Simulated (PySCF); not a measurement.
Gas-phase reaction: 3 H₂BNH₂ → 3 BH₃ + NH₃ + 2 N

Method: PySCF energies (xtb for GFN2) plus ideal-gas RRHO corrections (1 bar). † marks an energy on the PBE0/def2-TZVP geometry and frequencies; other levels use their own. CCSD(T) freezes the core. Open shells (unrestricted): N (multiplicity 4); the rest are closed-shell singlets. GFN2 has no spin-polarisation term. H₂BNH₂: computed as isolated molecules; such fragments, hydroxides, amides, oligomers or adducts are transient or little studied in the gas. CCSD(T) isn't extrapolated to the basis-set limit; its ΔH°(298 K) is 1361.9 kJ in def2-SVP and 1386.5 kJ in def2-TZVPP. The harmonic model lacks anharmonicity and excited electronic states, which grow with temperature; levels with a mode under 35 cm⁻¹ are left out.

| level | ΔE electronic, kJ | ΔH°(298 K), kJ | ΔS°(298 K), J/K | ΔG°(1600 K), kJ |
|---|---|---|---|---|
| BLYP/def2-TZVP† | 1548 | 1486 | 379 | 860 |
| CCSD(T)/def2-TZVPP† | 1449 | 1387 | 379 | 761 |
| GFN2-xTB | 2059 | 2004 | 378 | 1384 |
| PBE0/def2-QZVP† | 1556 | 1494 | 379 | 868 |
| PBE0/def2-TZVP | 1552 | 1489 | 379 | 863 |
| ωB97X-V/def2-TZVP† | 1528 | 1465 | 379 | 840 |
ΔH° is lowest at CCSD(T)/def2-TZVPP† and highest at GFN2-xTB. No reference value is set beside these.
